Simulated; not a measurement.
Input for the program: R-r2SCAN/def2-TZVPP on C2H6O2 (SMILES OCCO), a point of a torsion scan.

Input for the program:
```yaml
crystal:
  periodic: [false, false, false]
  atoms:
    - {symbol: O, position_ang: [1.46486622, -0.26686421, 0.65088834]}
    - {symbol: C, position_ang: [0.56817378, 0.63567261, 0.04496803]}
    - {symbol: C, position_ang: [-0.75862976, -0.02416139, -0.37781322]}
    - {symbol: O, position_ang: [-1.80091666, 0.20297389, 0.53541107]}
    - {symbol: H, position_ang: [1.72751043, -0.93184308, 0.00543108]}
    - {symbol: H, position_ang: [0.36671126, 1.40658160, 0.79184141]}
    - {symbol: H, position_ang: [1.04088294, 1.11114795, -0.82462441]}
    - {symbol: H, position_ang: [-1.10797298, 0.40349775, -1.32018205]}
    - {symbol: H, position_ang: [-0.59599984, -1.10336550, -0.52294645]}
    - {symbol: H, position_ang: [-1.52436885, -0.11836822, 1.40191563]}
basis:
  gaussian:
    orbitals: def2-TZVPP
hamiltonian:
  xc: {name: r2SCAN}
scf: {lower_state_search: off}
```

The head of its log:

```
WARN dft: RAYON_NUM_THREADS=2 ignored (pool sized by the plan → 2); use --threads N
Functional definition: r2SCAN
these checks for a lower state are left out or cut short: stability, starts, cluster_reference, orbital_swaps, neighbouring_geometries, increment
integrals: 0.10 GiB planned
1016 factors; their error is unknown
mean field: 0.87 GiB planned
mean field evaluation 1: about -6255.6054 eV, gradient 6.9e1 eV
mean field evaluation 2: about -6243.7703 eV, gradient 1.1e2 eV
```

Task: Predict the final total energy.

Result: -230.2222 hartree.
